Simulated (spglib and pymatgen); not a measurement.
Simulated powder pattern, Fe Kα, λ = 1.93735 Å (kinematic, ideal powder, no thermal factors, no anomalous dispersion; the 14 strongest lines at most, above 1 %, up to 2θ = 90°):

| 2θ (°) | I/Imax (%) |
|---|---|
| 19.97 | 13 |
| 29.30 | 27 |
| 29.69 | 81 |
| 30.57 | 100 |
| 32.22 | 13 |
| 36.78 | 21 |
| 37.48 | 13 |
| 40.57 | 14 |
| 43.22 | 22 |
| 43.47 | 7.2 |
| 44.33 | 9.1 |
| 45.55 | 7.3 |
| 50.77 | 8.1 |
| 71.43 | 8.2 |

To which candidate does the pattern belong?
A) FePH2O5, C2/c (No. 15), a = 6.7617 Å, b = 7.8590 Å, c = 7.5489 Å, α = γ = 90.00°, β = 113.96°
B) InPH2O5, P-1 (No. 2), a = 5.5157 Å, b = 5.5683 Å, c = 6.6509 Å, α = 97.18°, β = 94.36°, γ = 107.22°
C) Li14P2(N2O)3, P-3 (No. 147), a = b = 5.6986 Å, c = 8.0720 Å, α = β = 90.00°, γ = 120.00°
D) LiPH2O3, Pna2₁ (No. 33), a = 11.1758 Å, b = 5.1351 Å, c = 5.2601 Å, α = β = γ = 90.00°

D, LiPH2O3, Pna2₁ (No. 33), a = 11.1758 Å, b = 5.1351 Å, c = 5.2601 Å, α = β = γ = 90.00°

Other candidates: InPH2O5, DFT-relaxed, Materials Project mp-505551; FePH2O5, DFT-relaxed, Materials Project mp-1188668; Li14P2(N2O)3, DFT-relaxed, Materials Project mp-1020011.

Structure: Materials Project mp-23931, relaxed with DFT. Analysis: spglib and pymatgen, 0.01 Å.
